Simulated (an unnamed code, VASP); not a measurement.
# Cross-check of HfCl2 (2H-HfCl2 monolayer) between VASP and the unnamed code, part 2 of 2

Aim: how closely do two programs agree when they are given the same cell, functional and k mesh? Of the first pair: The structure shown is the start of the unnamed-code relaxation below; VASP solves that cell, so the two are compared at the walk's first step.

VASP 6.6.1 and the unnamed code.

So far: The starting structure; the unnamed code: relaxation, PBE; VASP: single point, PBE, start cell, pair 1.

## Step 3: VASP: single point, PBE, start cell, pair 1 (continued)

Level of this step: PBE; plane waves and PAW (Cl, Hf_pv) (VASP).

Numbers of over 12 decimals in the logs are rounded to 6 here.

OUTCAR, selected parts (step 3):

```text
ion  position               nearest neighbor table
   1  0.333  0.667  0.260-   3 2.70   3 2.70   3 2.70
   2  0.333  0.667  0.373-   3 2.70   3 2.70   3 2.70
   3  0.000  0.000  0.317-   2 2.70   2 2.70   2 2.70   1 2.70   1 2.70   1 2.70

  LATTYP: Found a hexagonal cell.
 ALAT       =     3.5607000000
 C/A-ratio  =     8.6547327773

 Subroutine GETGRP returns: Found 12 space group operations
 (whereof  6 operations were pure point group operations)

The static configuration has the point symmetry C_3v.
 The point group associated with its full space group is D_3h.

 Found     12 irreducible k-points:

   k-points           NKPTS =     12   k-points in BZ     NKDIM =     12   number of bands    NBANDS=     18

   dimension x,y,z NGX =    24 NGY =   24 NGZ =  210
   dimension x,y,z NGXF=    48 NGYF=   48 NGZF=  420

   ENCUT  =  400.0 eV  29.40 Ry    5.42 a.u.   5.81  5.81 50.25*2*pi/ulx,y,z

   NELECT =      24.0000    total number of electrons

 k-points in reciprocal lattice and weights: Automatic mesh
   0.00000000  0.00000000  0.00000000       0.012
   0.11111111 -0.00000000  0.00000000       0.074
   0.22222222 -0.00000000  0.00000000       0.074
   0.33333333  0.00000000  0.00000000       0.074
   0.44444444 -0.00000000  0.00000000       0.074
   0.11111111  0.11111111  0.00000000       0.074
   0.22222222  0.11111111  0.00000000       0.148
   0.33333333  0.11111111  0.00000000       0.148
   0.44444444  0.11111111  0.00000000       0.074
   0.22222222  0.22222222  0.00000000       0.074
   0.33333333  0.22222222  0.00000000       0.148
   0.33333333  0.33333333  0.00000000       0.025

 dipolmoment           0.000000      0.000000      0.000007 electrons x Angstroem

 average (electrostatic) potential at core
       1 -99.9003       2 -99.9002       3 -46.0878

 E-fermi :  -1.6819

 k-point     1 :       0.0000    0.0000    0.0000
  band No.  band energies     occupation
    ...
      8      -6.8863      2.00000
      9      -6.8863      2.00000
     10      -6.6725      2.00000
     11      -6.6725      2.00000
     12      -2.6209      2.00000
     13      -1.1296      0.00003
     14      -0.9779      0.00000
     15      -0.9779      0.00000
     16      -0.2199      0.00000
     17      -0.2199      0.00000
    ...

 k-point     2 :       0.1111   -0.0000    0.0000
  band No.  band energies     occupation
    ...
      8      -7.2783      2.00000
      9      -6.8914      2.00000
     10      -6.8767      2.00000
     11      -6.7794      2.00000
     12      -2.6476      2.00000
     13      -1.0753      0.00001
     14      -0.8295      0.00000
     15      -0.6040      0.00000
     16      -0.3208      0.00000
     17      -0.0740      0.00000
    ...

 k-point     3 :       0.2222   -0.0000    0.0000
  band No.  band energies     occupation
    ...
      8      -7.7361      2.00000
      9      -7.1585      2.00000
     10      -7.0283      2.00000
     11      -6.9124      2.00000
     12      -2.8301      2.00000
     13      -0.9277      0.00000
     14      -0.3700      0.00000
     15      -0.2962      0.00000
     16       0.2489      0.00000
     17       0.3780      0.00000
    ...

  Total       -4.7836964     -4.7836975     -2.7732831     -0.0000000      0.0000000      0.0000000
  in kB      -22.6508080    -22.6508131    -13.1314988     -0.0000000      0.0000000      0.0000000
  external PRESSURE =     -19.4777066 kB  Pullay stress =       0.0000000 kB

  energy-cutoff  :      400.00
  volume of cell :      338.37
      direct lattice vectors                 reciprocal lattice vectors
     3.560700000  0.000000000  0.000000000     0.280843654  0.162145141  0.000000000
    -1.780350000  3.083657000  0.000000000     0.000000000  0.324290283  0.000000000
     0.000000000  0.000000000 30.816907000     0.000000000  0.000000000  0.032449720

 POSITION                                       TOTAL-FORCE (eV/Angst)
 -----------------------------------------------------------------------------------
      0.00000      2.05577      8.00000        -0.000000      0.000000      0.779434
      0.00000      2.05577     11.50845         0.000000      0.000000     -0.779434
      0.00000      0.00000      9.75423         0.000000     -0.000000     -0.000000
 -----------------------------------------------------------------------------------
    total drift:                               -0.000000      0.000640      0.001343

  FREE ENERGIE OF THE ION-ELECTRON SYSTEM (eV)
  ---------------------------------------------------
  free  energy   TOTEN  =       -17.8332624086 eV

  energy  without entropy=      -17.8332592862  energy(sigma->0) =      -17.83326085

 vacuum level on the upper side and lower side of the slab         1.789         1.789

 total charge
# of ion       s       p       d       tot
------------------------------------------
    1        1.598   3.496   0.000   5.095
    2        1.598   3.496   0.000   5.095
    3        0.217   6.270   1.496   7.983
--------------------------------------------------
tot          3.414  13.262   1.496  18.173

[... 3 further parts left out ...]
```

## Step 4: Comparison

Known differences besides the potentials themselves: the unnamed code cuts the interaction across the vacuum, VASP repeats the sheet with a dipole correction (LDIPOL); the data sets hold 40 valence electrons in the unnamed code (on its default PAW (the set named soft_2) files) and 24 in VASP; the cutoff is 420 eV in the unnamed code and 400 eV in VASP. Total energies have different zeros and are not compared.

Forces (eV/Å; atoms numbered as in POSCAR):

| atom | unnamed code x, y, z | VASP x, y, z |
| --- | --- | --- |
| Cl1 | 0.000, 0.000, 0.721 | 0.000, 0.000, 0.779 |
| Cl2 | 0.000, 0.000, -0.721 | 0.000, 0.000, -0.779 |
| Hf3 | 0.000, 0.000, 0.000 | 0.000, 0.000, 0.000 |

The forces differ by 28 meV/Å r.m.s., which is 7.5 % of the r.m.s. force of 0.367 eV/Å (both taken over all components). Where the cell holds vacuum, a pressure given here is an average over it and none of the material.

## Step 5: unnamed code: relaxation, PBE

This run makes the geometry at which the two programs are then compared.

The structure compared here is the end of the unnamed-code relaxation.

This is the run of step 2 again, met here at its other cell.

## Step 6: VASP: single point, PBE, relaxed cell, pair 2

The same cell, functional, mesh and smearing now go to VASP, with its own data sets.

File INCAR:

```
SYSTEM = HfCl2
PREC = Accurate
ENCUT = 400
EDIFF = 1E-06
NELM = 120
ISMEAR = -1
SIGMA = 0.05
LREAL = .FALSE.
ALGO = Normal
GGA = PE
NBANDS = 18
LASPH = .TRUE.
LORBIT = 11
LWAVE = .FALSE.
LCHARG = .FALSE.
ISIF = 2
LDIPOL = .TRUE.
IDIPOL = 3
DIPOL = 0.5 0.5 0.317
LVHAR = .TRUE.
GGA_COMPAT = .FALSE.
EFERMI = MIDGAP
NELMDL = -8
```

File POSCAR:

```
HfCl2
1.0
    3.3481974975      0.0000000000      0.0000000000
   -1.6740987487      2.8996240897      0.0000000000
    0.0000000000      0.0000000000     30.8169069243
Cl Hf
2 1
Direct
    0.3333333333      0.6666666667      0.2603380616
    0.3333333333      0.6666666667      0.3727057902
    0.0000000000      0.0000000000      0.3165219259
```

File KPOINTS:

```
Automatic mesh
0
Gamma
9 9 1
0 0 0
```

PAW data sets: Cl and Hf_pv (PBE family, release 64).

Run with:

```bash
mpirun -np 1 vasp_std
```

Output:

```text
[... set-up lines as in an earlier step ...]
 entering main loop
       N       E                     dE             d eps       ncg     rms          rms(c)
DAV:   1     0.147792482018E+03    0.14779E+03   -0.90813E+03   536   0.780E+02
DAV:   2     0.113781970259E+01   -0.14665E+03   -0.14320E+03   596   0.180E+02
DAV:   3    -0.184103068131E+02   -0.19548E+02   -0.19489E+02   552   0.682E+01
DAV:   4    -0.187751150715E+02   -0.36481E+00   -0.36372E+00   646   0.109E+01
[...]
DAV:  24    -0.181754287278E+02   -0.25860E-05   -0.94667E-08   446   0.664E-04    0.701E-04
DAV:  25    -0.181754298065E+02   -0.10786E-05   -0.21880E-08   370   0.334E-04    0.594E-04
DAV:  26    -0.181754303387E+02   -0.53225E-06   -0.56077E-09   340   0.219E-04
   1 F= -.18175430E+02 E0= -.18175428E+02  d E =-.449908E-05
```

Parts of OUTCAR (step 6):

```text
  Total       -0.2501879     -0.2501879     -0.2660073     -0.0000000      0.0000000      0.0000000
  in kB       -1.3397850     -1.3397850     -1.4244998     -0.0000000      0.0000000      0.0000000
  external PRESSURE =      -1.3680233 kB  Pullay stress =       0.0000000 kB

 POSITION                                       TOTAL-FORCE (eV/Angst)
 -----------------------------------------------------------------------------------
     -0.00000      1.93308      8.02281        -0.000000     -0.000000      0.064115
     -0.00000      1.93308     11.48564         0.000000     -0.000000     -0.064115
      0.00000      0.00000      9.75423         0.000000      0.000000      0.000000
 -----------------------------------------------------------------------------------
    total drift:                                0.000000     -0.000000     -0.000037

  FREE ENERGIE OF THE ION-ELECTRON SYSTEM (eV)
  ---------------------------------------------------
  free  energy   TOTEN  =       -18.1754303387 eV

  energy  without entropy=      -18.1754258397  energy(sigma->0) =      -18.17542809

[... 1 part as in an earlier step ...]

[... 2 further parts left out ...]
[key lines of the parts left out:]
E-fermi :  -1.2716
```

## Step 7: Side by side

What differs besides the data sets and the points named for the pairs above, as far as they apply: the data sets hold 40 valence electrons in the unnamed code (on its default PAW (the set named soft_2) files) and 24 in VASP. Total energies have different zeros and are not compared.

Both answers:

| quantity | unnamed code | VASP | difference |
| --- | --- | --- | --- |
| gap on the k mesh (eV) | 1.000 | 1.000 | 0.000 |

Forces (eV/Å; atoms numbered as in POSCAR):

| atom | unnamed code x, y, z | VASP x, y, z |
| --- | --- | --- |
| Cl1 | 0.000, 0.000, -0.003 | 0.000, 0.000, 0.064 |
| Cl2 | 0.000, 0.000, 0.003 | 0.000, 0.000, -0.064 |
| Hf3 | 0.000, 0.000, 0.000 | 0.000, 0.000, 0.000 |

The forces differ by 32 meV/Å r.m.s., where the r.m.s. force is 0.002 eV/Å in the unnamed code and 0.030 eV/Å in VASP: the atoms lie near their places of rest in the unnamed code, so a percentage would say little (all taken over all components). A gap on the mesh is an upper bound, since the band edges may lie between its points; neither run holds spin-orbit coupling, which can move the band edges of a compound of Hf. Where the cell holds vacuum, a pressure given here is an average over it and none of the material.

## Step 8: What came out

| Item | Value |
| --- | --- |
| r.m.s. force difference (single point, PBE, start cell, pair 1) | 7.5 % of the r.m.s. force |
| r.m.s. force difference (single point, PBE, relaxed cell, pair 2) | 32 meV/Å |

The r.m.s. force difference is 32 meV/Å (single point, PBE, relaxed cell, pair 2), beyond the 12 meV/Å picked in this series as the mark of a large difference. The data sets hold unlike numbers of valence electrons (40 in the unnamed code and 24 in VASP), so part of the differences may come from the potentials. What causes the difference of the single point, PBE, start cell, pair 1 pair stays open here. What causes the difference of the single point, PBE, relaxed cell, pair 2 pair stays open here. Such differences can come from data sets, numerical settings and the points named under the comparisons, not from the functional's error against experiment.

[Lines on the potential files, build, host, timing and source positions are cut from VASP's logs without a mark.]

[Logs are printed without paths, hosts, clocks, repeated set-up lines and the standing remarks that a program may print on its own settings, such as how far it seeks lower states.]

[Hosts, paths, dates, database ids (printed as entryN), source tags and the programs' standing remarks are cut or masked in the printed files.]

[VASP runs that did not converge can be left out without a line of their own.]
